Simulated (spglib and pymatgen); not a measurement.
Simulated powder pattern, Cu Kα1, λ = 1.54056 Å (kinematic, ideal powder, no thermal factors, no anomalous dispersion; the 14 strongest lines at most, above 1 %, up to 2θ = 90°):

```csv
2θ (°),I/Imax (%)
10.50,22
33.03,53
33.40,21
33.93,19
37.82,54
40.93,27
41.40,100
44.06,33
44.64,24
44.94,17
45.80,18
47.03,50
66.41,18
66.85,13
```

Which structure gives this pattern?
A) Y5(NiTe)2, Cmcm (No. 63), a = 4.0186 Å, b = 15.1222 Å, c = 15.0352 Å, α = β = γ = 90.00°
B) Y4Ni13C4, Cmmm (No. 65), a = 11.7445 Å, b = 12.0621 Å, c = 3.8610 Å, α = β = γ = 90.00°
C) Y2OsC2, Pnma (No. 62), a = 6.4442 Å, b = 5.1323 Å, c = 9.8017 Å, α = β = γ = 90.00°
D) Y12Ni6Pb, Im-3 (No. 204), a = b = c = 9.7549 Å, α = β = γ = 90.00°

B, Y4Ni13C4, Cmmm (No. 65), a = 11.7445 Å, b = 12.0621 Å, c = 3.8610 Å, α = β = γ = 90.00°

Other candidates: Y2OsC2, DFT-relaxed, Materials Project mp-1207742; Y5(NiTe)2, DFT-relaxed, Materials Project mp-1207773; Y12Ni6Pb, DFT-relaxed, Materials Project mp-600480.

The structure is the DFT-relaxed one (GGA, GGA+U or r2SCAN) of Materials Project entry mp-1191870. (spglib and pymatgen; tolerance 0.01 Å.)
